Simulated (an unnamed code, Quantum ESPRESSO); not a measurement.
# One structure in several programs: CaPb (P1, 2 atoms in the cell)

Self-consistent single point.

```xyz
2
Lattice="3.5666 0.0000 0.0000 0.0000 3.5666 0.0000 0.0000 0.0000 4.6275" Properties=species:S:1:pos:R:3 pbc="T T T"
Ca     0.1091    -0.0585    -0.0276
Pb     1.6742     1.8418     2.3413
```

All programs got the same cell, k-point mesh and kind of occupations (in the unnamed code's words: kpoints.mp_grid.grid = 7 7 5; scf.occupations.method = fermi_dirac; scf.occupations.width = 0.1 eV); potentials, basis and cutoffs are each program's usual ones.

```json
[
 {"code": "Quantum ESPRESSO", "model": "PBEsol, GBRV 1.5 ultrasoft (PBESOL) pseudopotentials", "pressure (GPa)": "-0.59", "largest force (eV/Å)": "0.458", "cutoff": "40 Ry"},
 {"code": "unnamed code", "model": "PBEsol, PAW files made with PBE", "pressure (GPa)": "-0.54", "largest force (eV/Å)": "0.459", "cutoff": "default"}
]
```

The spread over the programs that give each value: pressure within 0.05 GPa; largest force within 0.001 eV/Å.

The starting cell comes from a database of computed structures (which also holds hypothetical and non-ambient phases and stackings), without a prior relaxation at this level. Its atoms were displaced at random from the sites of space group no. 123. On the unnamed code's run: Spin-orbit coupling is off.

Problem. Why do the programs differ, and what cannot be compared?

Solution. Differences of this kind can come from the potentials, where these differ, and from what each basis and cutoff leave unconverged. The zero of total energies and Fermi levels follows the potentials and each program's conventions, so they are not compared here. The unnamed code's pressure is given at a fixed set of plane waves, as the other plane-wave codes print theirs.

The unnamed code is a program for electronic structure.

Keys are those of the unnamed code.
